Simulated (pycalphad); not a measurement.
Computed with pycalphad from the COST 507 light-alloy database (1999), at 1 atm. The data set is of 1999 and partly superseded.

### Question
How does the equilibrium phase assembly of Al-1.285Ce (wt.%) change on cooling from 1750 K to 500 K?

### Answer
```csv
T (K),phases above,phases below
931.7,liquid,fcc + liquid
897.0,fcc + liquid,AL11_CEND3L + fcc
```
Changes were sought between steps of 25 K, so a narrower field can be missed.

Database names, with the compositions (at.%) that they take in these runs: AL11_CEND3L: Al 79 Ce 21.
